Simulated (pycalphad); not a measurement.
CALPHAD calculation (pycalphad, COST 507 light-alloy database (1999)), 1 atm. The data set is of 1999 and partly superseded. Amounts are mole fractions of atoms.

### Question
Give the equilibrium state of Al-13.83Mg (at.%) at 287 °C.

### Answer
fcc, fraction 0.786, with 7.0 Mg at.%; ALMG_BETA, fraction 0.214, with 38.9 Mg at.%.

### Question
Give the equilibrium state of Al-13.83Mg (at.%) at 567 °C.

### Answer
```
T = 840.00 K, P = 101325 Pa, N = 1 mol of atoms
G = -35266 J/mol, H = 20576 J/mol, S = 66.48 J/(mol K)  (SER reference)
chemical potentials (J/mol): Al -32830, Mg -50447
phase             fraction      x(Al)      x(Mg)
LIQUID              0.5958     0.8116     0.1884
FCC_A1              0.4042     0.9356     0.0644
```

Database names, with the compositions (at.%) that they take in these runs: ALMG_BETA: Al 61 Mg 39. FCC_A1 is fcc.
